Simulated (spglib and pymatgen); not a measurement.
Ni3(BiS)2: cubic, a = 7.9890 Å, b = 7.9890 Å, c = 7.9890 Å, α = 90.00°, β = 90.00°, γ = 90.00°.

Question: Give the spacings of the planes (102) and (011) and the angle between them.

Answer: d(102) = 3.573 Å, d(011) = 5.649 Å, angle between normals 50.8°; both lie in the zone [-2 -1 1].

Question: Compute d for (-2 3 3) and (-1 3 0) and their interplanar angle.

Answer: d(-2 3 3) = 1.703 Å, d(-1 3 0) = 2.526 Å, angle between normals 42.1°; both lie in the zone [-3 -1 -1].

Question: Give the spacings of the planes (2 3 -2) and (-1 3 0) and the angle between them.

Answer: d(2 3 -2) = 1.938 Å, d(-1 3 0) = 2.526 Å, angle between normals 57.5°; both lie in the zone [629].

Coordinates from mp-642190 of the Materials Project (computed, not measured). Worked out with spglib and pymatgen to 0.01 Å.
